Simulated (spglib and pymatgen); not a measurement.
Space group R-3m, hexagonal axes (No. 166); a = 5.502 Å, b = 5.502 Å, c = 13.067 Å, α = 90.00°, β = 90.00°, γ = 120.00°

```tsv
atom	site	symmetry	x	y	z
Ni	9e	.2/m	0.0000	0.5000	0.0000
Sn	3a	-3m	0.0000	0.0000	0.0000
Sn	3b	-3m	0.0000	0.0000	0.5000
S	6c	3m	0.0000	0.0000	0.2207
```

In the conventional cell, repeated periodically, the Sn atom at (0.0000, 0.0000, 0.5000) of the first cell is removed; no atom relaxes.

Task: Give the symmetry of the changed crystal and its independent sites.

Result: Trigonal, point group -3m (order 12, from 12), Pearson symbol hP20. Geometry alone; nothing is said of energy. Sites in one of the equivalent settings:

Space group P-3m1 (No. 164); a = 5.5020 Å, b = 5.5020 Å, c = 13.0672 Å, α = 90.00°, β = 90.00°, γ = 120.00°

```tsv
atom	site	symmetry	x	y	z
Ni	6i	.m.	0.1667	0.3333	0.3333
Ni	3e	.2/m.	0.0000	0.5000	0.0000
Sn	1a	-3m.	0.0000	0.0000	0.0000
Sn	2d	3m.	0.3333	0.6667	0.1667
S	2d	3m.	0.6667	0.3333	0.1126
S	2d	3m.	0.3333	0.6667	0.4460
Sn	2d	3m.	0.6667	0.3333	0.3333
S	2c	3m.	0.0000	0.0000	0.2207
```

Coordinates from mp-5528 of the Materials Project (computed, not measured). Analysis: spglib and pymatgen, 0.01 Å.
